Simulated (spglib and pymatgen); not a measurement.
# Rb2Cd5As4 in Cmcm

Space group Cmcm (No. 63); a = 12.664 Å, b = 7.783 Å, c = 12.748 Å, α = β = γ = 90.00°

```
atom  site  symmetry       x       y       z
----  ----  --------  ------  ------  ------
Rb      8e       2..  0.2087  0.0000  0.0000
Cd      8g       ..m  0.1466  0.3809  0.2500
Cd      8f       m..  0.0000  0.6503  0.1059
Cd      4c       m2m  0.0000  0.0069  0.2500
As      8g       ..m  0.3442  0.2530  0.2500
As      8f       m..  0.0000  0.2758  0.0998
```

Question: Do the factor-group analysis of the Γ-point phonons.

Answer: Point group mmm, 22 atoms in the primitive cell, 66 modes. Γ = 10Ag + 9B1g + 6B2g + 8B3g + 5Au + 9B1u + 11B2u + 8B3u. Acoustic: B1u + B2u + B3u. IR active: 8B1u + 10B2u + 7B3u. Raman active: 10Ag + 9B1g + 6B2g + 8B3g. Silent: 5Au. (Labels as in phonopy's character tables, standard setting.)

Structure: Materials Project mp-1191656, relaxed with DFT. Analysis: spglib and pymatgen, 0.01 Å.
